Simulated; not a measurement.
**Worked example: self-consistent single point of a (001) slab of CuAu (cut from a parent of space group no. 123; 6 atoms in the cell) in the unnamed code**

Method: PBE, PAW files (plane waves; the unnamed code).

The input file:

Input for the unnamed code:
```yaml
# AuCu
crystal:
  lattice:
    - [2.798532, 0.000000, 0.000000]
    - [0.000000, 2.798532, 0.000000]
    - [0.000000, 0.000000, 24.954000]
  atoms:
    - { symbol: Cu, position: [0.500000, 0.500000, 0.320590] }
    - { symbol: Cu, position: [0.500000, 0.500000, 0.464118] }
    - { symbol: Cu, position: [0.500000, 0.500000, 0.607646] }
    - { symbol: Au, position: [0.000000, 0.000000, 0.392354] }
    - { symbol: Au, position: [0.000000, 0.000000, 0.535882] }
    - { symbol: Au, position: [0.000000, 0.000000, 0.679410] }
basis:
  ecutwfc: 30.9 Ry
kpoints:
  mp_grid:
    grid: [9, 9, 1]
hamiltonian:
  xc: pbe
  pseudopotentials:
    paw: { folder: ./paw }
    kind: paw
scf:
  occupations:
    method: cold
    width: 0.0073 Ry
output:
  forces: true
  eigenvalues: true
  stress: true
```

The program printed (abridged):

```
Pseudopotentials: kind: paw
Pseudopotential: Cu, paw, valence charge 19
Pseudopotential: Au, paw, valence charge 19
Crystal: 6 atoms, lattice volume = 195.434 Å³
Basis set: ecut = 420.4159175005146 eV, 3871 PW (Γ), exchange–correlation on 40×40×360 points (8 copies of the dense FFT grid, shifted against one another)
Bands: 69, of which v1, the nominal top of the filled ones, is band 57 counted from 1 (56 counted from 0)
Symmetry: 8 space group operations
Space group: P4mm (ITA 99), of the structure as read, at distance tolerance 5.8e-5 Å
k-points: 15 of 81
Initial density: superposition of atomic densities (neutral atoms: chi_scale 0, normalization atom)
Initial wavefunctions: pseudopotential atomic-orbital guess
Eigensolver: davidson
Functional: x = pbe(κ = 0.804, μ = 0.2195149727645171), c = pbe(β = 0.06672455060314922)
SCF iter   1: F=—  HF=-59330.891749 eV  |F-HF|=—  |Δ(HF+E_count)|=         —  Δρ=9.61e-2  dr2=1.31e1  ethr=3.10e-3  ⟨swp⟩=7.2  Hψ=4278  notcnv=0  defer=19
all-band conjugate gradients solve this SCF's bands
preconditioner: auto → LDOS
SCF iter   2: F=—  HF=-59335.056993 eV  |F-HF|=—  |Δ(HF+E_count)|=    4.17e0  S|Δr|=    0.00e0  Δρ=1.30e-1  dr2=2.33e1  ethr=3.10e-3  ⟨swp⟩=3.2  Hψ=2725  notcnv=0  defer=85
SCF iter   3: F=—  HF=-59328.641609 eV  |F-HF|=—  |Δ(HF+E_count)|=    6.42e0  S|Δr|=    0.00e0  Δρ=3.53e-2  dr2=1.45e0  ethr=3.10e-3  ⟨swp⟩=2.3  Hψ=2153  notcnv=0  defer=86
SCF iter   4: F=—  HF=-59328.234358 eV  |F-HF|=—  |Δ(HF+E_count)|=   4.07e-1  S|Δr|=    0.00e0  Δρ=4.09e-3  dr2=3.04e-2  ethr=1.27e-3  ⟨swp⟩=2.3  Hψ=2045  notcnv=0  defer=94
SCF iter   5: F=—  HF=-59328.235017 eV  |F-HF|=—  |Δ(HF+E_count)|=   6.59e-4  S|Δr|=    0.00e0  Δρ=3.35e-3  dr2=1.70e-2  ethr=2.67e-5  ⟨swp⟩=3.2  Hψ=2045  notcnv=0  defer=94
SCF iter   6: F=—  HF=-59328.233357 eV  |F-HF|=—  |Δ(HF+E_count)|=   1.66e-3  S|Δr|=    0.00e0  Δρ=1.07e-3  dr2=2.37e-3  ethr=1.49e-5  ⟨swp⟩=2.0  Hψ=1388  notcnv=0  defer=94
SCF iter   7: F=—  HF=-59328.233805 eV  |F-HF|=—  |Δ(HF+E_count)|=   4.47e-4  S|Δr|=    0.00e0  Δρ=4.75e-4  dr2=1.04e-3  ethr=2.08e-6  ⟨swp⟩=2.1  Hψ=1572  notcnv=0  defer=94
   [... 2 lines left out ...]
SCF iter  10: F=—  HF=-59328.233887 eV  |F-HF|=—  |Δ(HF+E_count)|=   1.36e-5  S|Δr|=    0.00e0  Δρ=9.76e-5  dr2=1.10e-4  ethr=2.91e-7  ⟨swp⟩=1.4  Hψ=969  notcnv=0  defer=92
SCF iter  11: F=—  HF=-59328.233873 eV  |F-HF|=—  |Δ(HF+E_count)|=   1.34e-5  S|Δr|=    0.00e0  Δρ=3.73e-5  dr2=1.55e-5  ethr=9.63e-8  ⟨swp⟩=1.9  Hψ=1130  notcnv=0  defer=92
SCF iter  12: F=—  HF=-59328.233771 eV  |F-HF|=—  |Δ(HF+E_count)|=   1.03e-4  S|Δr|=    0.00e0  Δρ=3.84e-5  dr2=5.79e-6  ethr=1.36e-8  ⟨swp⟩=2.0  Hψ=1263  notcnv=0  defer=92
SCF iter  13: F=—  HF=-59328.233770 eV  |F-HF|=—  |Δ(HF+E_count)|=   3.16e-7  S|Δr|=    0.00e0  Δρ=1.79e-5  dr2=2.05e-6  ethr=5.08e-9  ⟨swp⟩=1.9  Hψ=1171  notcnv=0  defer=92
SCF iter  14: F=—  HF=-59328.233770 eV  |F-HF|=—  |Δ(HF+E_count)|=   2.30e-9  S|Δr|=    0.00e0  Δρ=7.25e-6  dr2=3.98e-7  ethr=1.80e-9  ⟨swp⟩=2.0  Hψ=1210  notcnv=0  defer=92
SCF iter  15: F=-59328.233771 eV  HF=-59328.233771 eV  |F-HF|=1.16e-7  |Δ(HF+E_count)|=   3.32e-7  S|Δr|=    0.00e0  Δρ=3.36e-6  dr2=5.16e-8  ethr=8.77e-11  ⟨swp⟩=13.1  Hψ=5388  notcnv=0
SCF 1 converged in 15 iterations: F = -59328.233771 eV  dr2 = 5.16e-8
SCF converged after 15 iterations
Stability not checked (fill_not_monotonic)
Free energy (F): -59328.233771 eV
Harris-Foulkes:  -59328.233771 eV  (|F-HF|=1.16e-7)
Internal energy: -59328.229394 eV  (E = F + TS)
E sigma→0 (E₀):  -59328.232312 eV
Entropy (-TS):   -0.004377 eV (-0.730 meV/atom)
Fermi energy:    5.692745 eV
--- Per-component energies (eV) ---
  E_band       = -3161.134050
  E_kinetic    = 2515.965668
  E_local      = -224046.537736  (includes V_loc(G=0)·N_el)
  E_nonlocal   = 2980.265868
  E_hartree    = 109935.455374
  E_xc         = -851.033304
  E_vxc        = -1049.186234  (∫ρ·V_xc dr)
  E_paw        = -34650.516547  (= ΣΔE_a)
  E_vpaw       = -3432.489926  (= ΣTr[D̂ρ^β])
  E_aug_tail   = 0.007356  (compensation charges beyond the density's cutoff)
  E_ewald      = 84788.163928
  E_smearing   = -0.004377  (= −TS)
  E_closure    = -0.000000  (closes the sum)
  Σ components = -59328.233771   (vs F -59328.233771, Δ=0.00e0)
--- Forces (eV/Å), atoms counted from 1 ---
  atom   1  Cu    -0.00000000     0.00000000    -0.15763567
  atom   2  Cu     0.00000000     0.00000000     0.01302709
  atom   3  Cu    -0.00000000     0.00000000     0.31976206
  atom   4  Au     0.00000000     0.00000000    -0.40858371
  atom   5  Au     0.00000000     0.00000000    -0.01812275
  atom   6  Au     0.00000000     0.00000000     0.25154471
  max |Σ_I F_I| component: 8.28e-6 eV/Å
--- Stress (GPa, compression-positive) ---
        2.455833       0.000000      -0.000000
        0.000000       2.455833       0.000000
        0.000000       0.000000       3.081501
  P = ⅓ Tr σ = 2.6644 GPa (26.644 kbar)
  The stress holds the Pulay correction. Without it, at fixed plane waves, as pw.x and ABINIT print it: P = 2.6131 GPa
--- Band table (eV; the first three rows and the last of 15) ---
  k-point 0: bands = ["-106.5976", "-106.4414", "-106.0591", "-100.2681", "-100.2352", "-99.4085", "-63.9901", "-63.9738", "-63.9738", "-63.8434", "-63.8151", "-63.8151", "-63.4558", "-63.4558", "-63.4350", "-51.6118", "-51.5838", "-51.5518", [...]
  k-point 1: bands = ["-106.5974", "-106.4412", "-106.0590", "-100.2674", "-100.2345", "-99.4077", "-63.9900", "-63.9761", "-63.9736", "-63.8432", "-63.8173", "-63.8149", "-63.4581", "-63.4557", "-63.4349", "-51.6100", "-51.5820", "-51.5714", [...]
  k-point 2: bands = ["-106.5970", "-106.4409", "-106.0586", "-100.2655", "-100.2326", "-99.4058", "-63.9895", "-63.9817", "-63.9732", "-63.8428", "-63.8230", "-63.8144", "-63.4637", "-63.4552", "-63.4344", "-51.6209", "-51.6056", "-51.5838", [...]
  k-point 14: bands = ["-106.5951", "-106.4390", "-106.0567", "-100.2557", "-100.2228", "-99.3960", "-63.9908", "-63.9908", "-63.9869", "-63.8402", "-63.8320", "-63.8320", "-63.4727", "-63.4727", "-63.4320", "-51.6977", "-51.6975", "-51.6606", [...]
```

The run converged in 15 iterations.

The starting cell comes from a database of computed structures (which also holds hypothetical and non-ambient phases and stackings), without a prior relaxation at this level. The slab is cut from that crystal, and its faces are unrelaxed. Its lattice was rescaled in the plane by a random factor within 2.5 % of one. Spin-orbit coupling is off. Spin polarisation is off. The two faces of this cut differ, and no dipole correction was used.

Cost on one core of a shared machine: roughly 30 s.
